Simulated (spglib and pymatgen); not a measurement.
Simulated powder pattern, Cu Kα, λ = 1.54184 Å (kinematic, ideal powder, no thermal factors, no anomalous dispersion; the 14 strongest lines at most, above 1 %, up to 2θ = 90°):

```json
[
 {"2θ (°)": "16.34", "I/Imax (%)": "10"},
 {"2θ (°)": "23.18", "I/Imax (%)": "100"},
 {"2θ (°)": "33.02", "I/Imax (%)": "50"},
 {"2θ (°)": "37.05", "I/Imax (%)": "5.6"},
 {"2θ (°)": "40.73", "I/Imax (%)": "48"},
 {"2θ (°)": "47.39", "I/Imax (%)": "35"},
 {"2θ (°)": "53.40", "I/Imax (%)": "22"},
 {"2θ (°)": "58.97", "I/Imax (%)": "12"},
 {"2θ (°)": "64.23", "I/Imax (%)": "26"},
 {"2θ (°)": "69.27", "I/Imax (%)": "5.5"},
 {"2θ (°)": "74.14", "I/Imax (%)": "13"},
 {"2θ (°)": "78.90", "I/Imax (%)": "15"},
 {"2θ (°)": "83.59", "I/Imax (%)": "6.3"},
 {"2θ (°)": "88.23", "I/Imax (%)": "12"}
]
```

Q: Which structure gives this pattern?
A) Cs3ZnCl5, I4/mcm (No. 140), a = b = 9.2634 Å, c = 14.5037 Å, α = β = γ = 90.00°
B) CsYbS2, P6₃/mmc (No. 194), a = b = 4.2465 Å, c = 15.7190 Å, α = β = 90.00°, γ = 120.00°
C) CsYbCl3, Pm-3m (No. 221), a = b = c = 5.4257 Å, α = β = γ = 90.00°
D) CsYbBr3, Pm-3m (No. 221), a = b = c = 5.7373 Å, α = β = γ = 90.00°

A: C, CsYbCl3, Pm-3m (No. 221), a = b = c = 5.4257 Å, α = β = γ = 90.00°

Other candidates: CsYbS2, DFT-relaxed, Materials Project mp-1080087; Cs3ZnCl5, DFT-relaxed, Materials Project mp-570262; CsYbBr3, DFT-relaxed, Materials Project mp-568005.

Structure: Materials Project mp-1070599, relaxed with DFT. (spglib and pymatgen; tolerance 0.01 Å.)
